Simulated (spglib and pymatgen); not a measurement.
A powder of DyCd₂ is hexagonal.

Simulated powder pattern, Cu Kα1, λ = 1.54056 Å (kinematic, ideal powder, no thermal factors, no anomalous dispersion; the 18 strongest lines at most, above 1 %, up to 2θ = 90°):

| 2θ (°) | I/Imax (%) |
|---|---|
| 20.87 | 4.1 |
| 25.64 | 2.1 |
| 33.29 | 100 |
| 36.57 | 78 |
| 45.20 | 2.3 |
| 50.28 | 31 |
| 52.68 | 8.9 |
| 57.27 | 1.4 |
| 63.76 | 30 |
| 65.83 | 40 |
| 77.73 | 8.3 |
| 87.22 | 19 |
| 89.10 | 12 |

Q: Index the lines and give the lattice centring and cell parameters.

A: Centring P, a = 4.910 Å, b = 4.910 Å, c = 3.472 Å, α = 90.00°, β = 90.00°, γ = 120.00°. Lines: 20.87° (1 0 -1 0), 25.64° (0001), 33.29° (1 0 -1 1), 36.57° (1 1 -2 0), 45.20° (1 1 -2 1), 50.28° (2 0 -2 1), 52.68° (0002), 57.27° (2 1 -3 0)+(1 0 -1 2), 63.76° (2 1 -3 1), 65.83° (1 1 -2 2)+(3 0 -3 0), 77.73° (2 2 -4 0), 87.22° (3 1 -4 1)+(1 0 -1 3), 89.10° (3 0 -3 2). The structure behind the pattern has space group P6/mmm (No. 191); the lines alone need not fix it.

Coordinates from mp-11294 of the Materials Project (computed, not measured). (spglib and pymatgen; tolerance 0.01 Å.)
